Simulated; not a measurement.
MgSe: hexagonal, a = 3.8060 Å, b = 3.8060 Å, c = 3.4865 Å, α = 90.00°, β = 90.00°, γ = 120.00°.

Problem. Compute d for (-2 1 1) and (0 1 -1) and their interplanar angle.

Solution. d(-2 1 1) = 1.670 Å, d(0 1 -1) = 2.395 Å, angle between normals 109.2°; both lie in the zone [-1 -1 -1].

Problem. Give the spacings of the planes (213) and (0 -1 3) and the angle between them.

Solution. d(213) = 0.850 Å, d(0 -1 3) = 1.096 Å, angle between normals 58.8°; both lie in the zone [3 -3 -1].

Problem. Give the spacings of the planes (-1 1 0) and (013) and the angle between them.

Solution. d(-1 1 0) = 3.296 Å, d(013) = 1.096 Å, angle between normals 80.4°; both lie in the zone [3 3 -1].

Relaxed structure: PBE, not spin-polarised, no dispersion term. These elements were put into this structure type; it need not be a real phase. Analysis: spglib and pymatgen, 0.01 Å.
